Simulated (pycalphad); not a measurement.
**Effect of Al content in Cu-Al**

All values are pycalphad results on the COST 507 light-alloy database (1999) (1 atm), not direct measurements. The database dates from 1999; later assessments differ in places, in temperatures and in the compounds included. Amounts are mole fractions of atoms. Kinetics are ignored, which matters at the lower temperatures.

```
alloy            liquidus (K)  first solid  solidus (K)              phases at 575 K
---------------  ------------  -----------  -----------  ---------------------------
Cu-2.5Al (at.%)    (withheld)       FCC_A1   (withheld)                  FCC_A1 1.00
Cu-7.5Al (at.%)          1353       FCC_A1         1352                  FCC_A1 1.00
Cu-10Al (at.%)           1347       FCC_A1         1344                  FCC_A1 1.00
Cu-30Al (at.%)           1304       BCC_A2         1294  GAMMA_D83 0.94, FCC_A1 0.06
Cu-40Al (at.%)           1228       BCC_A2         1155              ALCU_DELTA 1.00
```

Problem. Fill in the missing entries.

Solution. 
- Cu-2.5Al (at.%), liquidus (K): 1359
- Cu-2.5Al (at.%), solidus (K): 1359

Database names, with the compositions (at.%) that they take in these runs: GAMMA_D83: Cu 63-69 Al 31-37; ALCU_DELTA: Cu 60 Al 40. FCC_A1 is fcc; BCC_A2 is bcc.
